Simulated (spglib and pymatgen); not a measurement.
**Re₃Br₈Cl in Cm**

```cif
data_Br32Cl4Re12
_chemical_formula_sum 'Re12 Br32 Cl4'
_space_group_name_H-M_alt 'Cm'
_space_group_IT_number 8
_space_group_name_Hall 'C -2y'
_cell_length_a 16.76057
_cell_length_b 10.77013
_cell_length_c 9.87834
_cell_angle_alpha 90.000
_cell_angle_beta 119.742
_cell_angle_gamma 90.000
loop_
_atom_site_label
_atom_site_type_symbol
_atom_site_symmetry_multiplicity
_atom_site_Wyckoff_symbol
_atom_site_fract_x
_atom_site_fract_y
_atom_site_fract_z
_atom_site_occupancy
Re1 Re 4 b 0.23990 0.11350 0.14540 1
Re2 Re 4 b 0.25930 0.38650 0.85380 1
Re3 Re 2 a 0.35450 0.00000 0.37380 1
Re4 Re 2 a 0.14580 0.50000 0.62570 1
Br1 Br 4 b 0.12550 0.15930 0.21860 1
Br2 Br 4 b 0.37430 0.34080 0.78190 1
Br3 Br 4 b 0.32890 0.15870 0.00460 1
Br4 Br 4 b 0.16820 0.34020 0.99030 1
Br5 Br 2 a 0.11920 0.00000 0.90130 1
Br6 Br 2 a 0.37870 0.50000 0.09850 1
Br7 Br 2 a 0.28560 0.00000 0.53800 1
Br8 Br 2 a 0.21490 0.50000 0.46210 1
Br9 Br 2 a 0.49020 0.00000 0.32620 1
Br10 Br 2 a 0.01010 0.50000 0.67260 1
Br11 Br 4 b 0.35990 0.23760 0.37930 1
Cl1 Cl 4 b 0.14460 0.27570 0.62710 1
```

Question: How many optical modes are there at Γ, of which symmetry, and which show in IR and Raman spectra?

Answer: Point group m, 24 atoms in the primitive cell, 72 modes. Γ = 40A' + 32A''. Acoustic: 2A' + A''. IR active: 38A' + 31A''. Raman active: 38A' + 31A''. Silent: none. (Labels as in phonopy's character tables, standard setting.)

The structure is the DFT-relaxed one (GGA, GGA+U or r2SCAN) of Materials Project entry mp-1219236. By spglib and pymatgen, symprec 0.01 Å.
